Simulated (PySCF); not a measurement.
Gas-phase reaction: AgH + 2 F = AgF + HF

Energies from PySCF, thermal terms from the rigid-rotor harmonic-oscillator model, ideal gas at 1 bar. † marks an energy on the PBE0/def2-TZVP geometry and frequencies. CCSD(T) freezes the core. Open shells (unrestricted): F (multiplicity 2, electronic degeneracy 6); the rest are closed-shell singlets. Spin-orbit splitting is ignored; it lowers the true energy and changes the entropy of F. B3LYP is the form with VWN-RPA correlation. Ag: scalar-relativistic def2 core potential, no spin-orbit coupling. CCSD(T) isn't extrapolated to the basis-set limit; its ΔH°(298 K) is -596.2 kJ in def2-SVP and -644.2 kJ in def2-TZVPP. The harmonic model lacks anharmonicity and excited electronic states, which grow with temperature; levels with a mode under 35 cm⁻¹ are left out. Warning, large T1 diagnostic: AgF, AgH (CCSD(T)/def2-SVP†, CCSD(T)/def2-TZVPP†).

ΔH° and ΔS° at 298 K: B3LYP/def2-TZVP† -640 kJ, -116 J/K; BLYP/def2-TZVP† -660 kJ, -116 J/K; CCSD(T)/def2-SVP† -596 kJ, -116 J/K; CCSD(T)/def2-TZVPP† -644 kJ, -116 J/K.

Task: With the heat capacities included, give log10 K (1 bar) at 600, 800, 1000, 1600, 2000 K from B3LYP/def2-TZVP†, BLYP/def2-TZVP†, CCSD(T)/def2-SVP†, CCSD(T)/def2-TZVPP†.

Result: 
```
T (K)  B3LYP/def2-TZVP†  BLYP/def2-TZVP†  CCSD(T)/def2-SVP†  CCSD(T)/def2-TZVPP†
-----  ----------------  ---------------  -----------------  -------------------
600                49.6             51.3               45.8                 49.9
800                35.6             36.9               32.7                 35.9
1000               27.2             28.2               24.9                 27.4
1600               14.5             15.1               13.1                 14.6
2000               10.2             10.7                9.1                 10.3
```
